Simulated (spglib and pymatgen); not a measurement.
## BaPrMn$_{2}$O$_{5}$ in P4/mmm

Space group P4/mmm (No. 123); a = 4.0360 Å, b = 4.0360 Å, c = 7.9421 Å, α = 90.00°, β = 90.00°, γ = 90.00°

```
atom  site  symmetry       x       y       z
----  ----  --------  ------  ------  ------
Ba      1b     4/mmm  0.0000  0.0000  0.5000
Pr      1a     4/mmm  0.0000  0.0000  0.0000
Mn      2h       4mm  0.5000  0.5000  0.2406
O       4i      2mm.  0.0000  0.5000  0.1909
O       1d     4/mmm  0.5000  0.5000  0.5000
```

Task: Do the factor-group analysis of the Γ-point phonons.

Result: Point group 4/mmm, 9 atoms in the primitive cell, 27 modes. Γ = 2A1g + B1g + 3Eg + 5A2u + B2u + 6Eu. Acoustic: A2u + Eu. IR active: 4A2u + 5Eu. Raman active: 2A1g + B1g + 3Eg. Silent: B2u. (Labels as in phonopy's character tables, standard setting.)

Structure: Materials Project mp-549776, relaxed with DFT. (spglib and pymatgen; tolerance 0.01 Å.)
